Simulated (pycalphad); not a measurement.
# Freezing of Al-Sn-Zn alloys with rising Sn

Source of the numbers: pycalphad with the COST 507 light-alloy database (1999); pressure 1 atm. The database dates from 1999; later assessments differ in places, in temperatures and in the compounds included. Phase fractions are per mole of atoms.

Scheil-Gulliver runs (no diffusion in the solid, steps of 2 K) beside full equilibrium.

```
alloy                      liquidus (°C)  Scheil, half solid (°C)  Scheil, 80 % solid (°C)  Scheil, invariant end (°C)  liquid left at that end  equilibrium solidus (°C)
-------------------------  -------------  -----------------------  -----------------------  --------------------------  -----------------------  ------------------------
Al-7.757Sn-26.05Zn (wt.%)            [?]                      [?]                      [?]                         197                      [?]                       198
Al-20.81Sn-23.26Zn (wt.%)            586                      549                      412                         197                     0.08                       198
Al-26.32Sn-22.08Zn (wt.%)            580                      541                      330                         197                     0.10                       198
Al-35.85Sn-20.04Zn (wt.%)            570                      525                      265                         197                     0.16                       198
```

Q: Fill in the missing entries.

A: 
- Al-7.757Sn-26.05Zn (wt.%), liquidus (°C): 601
- Al-7.757Sn-26.05Zn (wt.%), Scheil, half solid (°C): 572
- Al-7.757Sn-26.05Zn (wt.%), Scheil, 80 % solid (°C): 508
- Al-7.757Sn-26.05Zn (wt.%), liquid left at that end: 0.03
